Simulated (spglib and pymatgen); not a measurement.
Space group Fm-3m (No. 225); a = b = c = 11.4766 Å, α = β = γ = 90.00°

```csv
atom,site,symmetry,x,y,z
Cs,8c,-43m,0.2500,0.2500,0.2500
In,4b,m-3m,0.5000,0.5000,0.5000
Bi,4a,m-3m,0.0000,0.0000,0.0000
Cl,24e,4m.m,0.0000,0.0000,0.2380
```

**Question.** Compute the powder pattern for Cu Kα radiation (λ = 1.54184 Å).

**Answer.** Simulated powder pattern, Cu Kα, λ = 1.54184 Å (kinematic, ideal powder, no thermal factors, no anomalous dispersion; the 30 strongest lines at most, above 1 %, up to 2θ = 90°):

```tsv
2θ (°)	d (Å)	I/Imax (%)	hkl
13.36	6.626	8.3	(111)
15.44	5.738	8.4	(200)
21.91	4.058	100	(220)
25.75	3.460	3.5	(311)
26.91	3.313	4.0	(222)
31.17	2.869	51	(400)
34.05	2.633	1.0	(331)
34.96	2.566	4.2	(420)
38.43	2.343	48	(422)
40.86	2.209	2.6	(511)+(333)
44.67	2.029	36	(440)
46.83	1.940	2.4	(531)
47.54	1.913	2.2	(442)+(600)
50.28	1.815	23	(620)
52.92	1.730	1.0	(622)
55.47	1.656	12	(444)
57.33	1.607	1.6	(551)+(711)
57.95	1.592	1.1	(640)
60.35	1.534	27	(642)
62.12	1.494	1.0	(553)+(731)
65.01	1.435	5.7	(800)
67.27	1.392	1.2	(644)+(820)
69.50	1.353	13	(822)+(660)
73.86	1.283	16	(840)
78.12	1.223	6.6	(664)
82.32	1.171	12	(844)
86.48	1.125	15	(862)+(10 2 0)
88.03	1.109	1.1	(951)+(773)
```

The structure is the DFT-relaxed one (GGA, GGA+U or r2SCAN) of Materials Project entry mp-1112889. Analysis: spglib and pymatgen, 0.01 Å.
